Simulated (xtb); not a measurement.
xtb 6.7.1, GFN1-xTB: Hf(Cp)2(Me)2 ([CH3][Hf+2][CH3].c1cc[cH-]c1.c1cc[cH-]c1), 29 atoms. The geometry is a generated start, not checked to be a minimum at this level.

```
Item                      Result
-----------------  -------------
run flags                 --grad
method                  GFN1-xTB
--acc                1 (default)
--etemp (K)        300 (default)
basis functions               90
valence electrons             68
```

```xyz
29

Hf     0.2265     0.1035     0.0841
C     -0.5688    -1.4791     2.0313
C     -1.4756    -1.5301     0.9523
C     -2.1231    -0.2732     0.8738
C     -1.6019     0.5450     1.8980
C     -0.6442    -0.2014     2.6068
H     -0.0098    -2.3161     2.4228
H     -1.7683    -2.4286     0.4247
H     -2.9921    -0.0448     0.2721
H     -1.9750     1.5205     2.1754
H     -0.1281     0.1184     3.4990
C     -0.9898    -0.6530    -2.0114
C      0.3161    -1.1664    -2.1471
C      1.1869    -0.0783    -2.3702
C      0.4289     1.1009    -2.3468
C     -0.9185     0.7532    -2.1059
H     -1.8983    -1.2396    -2.0118
H      0.5747    -2.2113    -2.2514
H      2.2339    -0.1509    -2.6251
H      0.7913     2.0893    -2.5859
H     -1.7638     1.4239    -2.1798
C      0.7648     2.1842     0.5840
H      0.8985     2.3475     1.6596
H      0.0009     2.8991     0.2541
H      1.7024     2.4977     0.1098
C      2.1580    -0.8211     0.6192
H      2.1548    -1.9083     0.4722
H      2.4249    -0.6483     1.6698
H      2.9945    -0.4326     0.0269
```

Charge 0 and multiplicity 1 are set for this test and not shown to be the ground state.

One run each on 1 thread. Values of broydamp tried: 0.02, 0.05, 0.1, 0.2, 0.4 (default), 0.6, 0.8, 1.

### Question
How does the count of SCC iterations change with broydamp, and where is it least?

### Answer
Fewest SCC iterations, within one of each other: 0.4 (default) with 11, 0.6 with 12. The count rises to 24 at 0.02. All converge to one solution.

| broydamp | SCC iterations | end |
|---|---|---|
| 0.02 | 24 | same solution |
| 0.05 | 20 | same solution |
| 0.1 | 16 | same solution |
| 0.2 | 14 | same solution |
| 0.4 (default) | 11 | same solution |
| 0.6 | 12 | same solution |
| 0.8 | 15 | same solution |
| 1 | 16 | same solution |
